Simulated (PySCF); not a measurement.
CF3O3S, SMILES [O]S(=O)(=O)C(F)(F)F (connectivity only; charge and spin as stated), charge -1, multiplicity 1.

Coordinates come from a PBE0-D3(BJ)/def2-SVPD optimisation. The spin state was assumed, not searched. The isomer is the one that the SMILES or the coordinates give; other isomers of the formula were not compared.

Calculation: PBE0-D3(BJ)/def2-SVPD (PySCF).

Frequencies are harmonic and unscaled.

Modes within 1.5 cm⁻¹ of each other (mostly degenerate sets) share a row, with their intensities summed.

```tsv
mode	ν (cm⁻¹)	IR (km/mol)	moving atoms (share of kinetic energy)
1	61	0.0	F 53 %, O 47 %
2–3	188	2.0	O 55 %, F 43 %
4	293	0.0	F 50 %, O 37 %, S 9 %
5–6	334	0.4	F 53 %, O 41 %
7–8	499	36.8	O 61 %, F 25 %, S 14 %
9–10	565	8.7	F 69 %, O 17 %
11	621	162.3	S 51 %, O 38 %
12	761	3.5	F 82 %, C 10 %
13	1015	160.1	O 84 %
14–15	1171	237.7	C 72 %, F 22 %
16	1224	89.7	C 69 %, F 19 %
17–18	1258	895.3	O 53 %, S 41 %
```
